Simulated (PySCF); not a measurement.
Ligand exchange on a metal centre used in film growth or etching (W Cl-CH3). All species are isolated molecules in the gas phase. One relaxed conformer stands for each flexible species; it need not be the lowest.

The HOMO from two functionals at the same geometries (PBE-D3(BJ)/def2-SVP), both in PySCF: PBE-D3(BJ)/def2-TZVP and B3LYP-D3(BJ)/def2-TZVP. B3LYP has the VWN-RPA correlation part, as in Gaussian. 

```csv
species,PBE-D3(BJ)/def2-TZVP (eV)
3 of 6 Cl replaced by CH3 ([W(Cl)3(CH3)3]),-7.11
4 of 6 Cl replaced by CH3 ([W(Cl)2(CH3)4]),-6.64
5 of 6 Cl replaced by CH3 ([W(Cl)(CH3)5]),-6.32
6 of 6 Cl replaced by CH3 ([W(CH3)6]),-5.86
```

Question: What does B3LYP-D3(BJ)/def2-TZVP give for each?

Answer: 
- 3 of 6 Cl replaced by CH3 ([W(Cl)3(CH3)3]): -8.18
- 4 of 6 Cl replaced by CH3 ([W(Cl)2(CH3)4]): -7.64
- 5 of 6 Cl replaced by CH3 ([W(Cl)(CH3)5]): -7.33
- 6 of 6 Cl replaced by CH3 ([W(CH3)6]): -6.84
Over these rows, drawn at random from the members with no instability flagged (it was tested for open shells, ions and some series alone), PBE minus B3LYP-D3(BJ): mean +1.01 eV, from +0.98 eV to +1.07 eV.
